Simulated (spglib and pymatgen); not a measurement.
Film: GdBi2BrO4, P4/mmm (No. 123), a = b = 3.9447 Å, c = 9.3725 Å, α = β = γ = 90.00°.

Substrate: GaAs, F-43m (No. 216), a = b = c = 5.7502 Å, α = β = γ = 90.00°; face (110).

Problem. Find a small coincidence cell for low-index faces of GdBi2BrO4 on GaAs (110), and its misfit.

Solution. This is not unique; one that fits is lattice matching after Zur and McGill, cells up to 250 Å², about 3 % in length and 1 % in angle, strain as put on the film; geometry alone, chemistry at the interface ignored.

| film face | film meshes | substrate meshes | area (Å²) | side 1 (Å) | side 2 (Å) | angle (°) | strain 1 (%) | strain 2 (%) |
|---|---|---|---|---|---|---|---|---|
| (001) | 3 | 2 | 46.8 | 4.07 | 11.50 | 90.0 | +3.1 | -2.8 |
| (100) | 3 | 5 | 116.9 | 4.07 | 28.75 | 90.0 | +3.1 | +2.3 |
| (110) | 3 | 7 | 163.7 | 5.75 | 28.46 | 90.0 | +3.1 | +1.2 |
| (101) | 4 | 7 | 163.7 | 4.07 | 40.25 | 90.0 | +3.1 | -1.0 |

GaAs: The structure is the DFT-relaxed one (GGA, GGA+U or r2SCAN) of Materials Project entry mp-2534.

Coordinates from mp-562809 of the Materials Project (computed, not measured). Worked out with spglib and pymatgen to 0.01 Å.
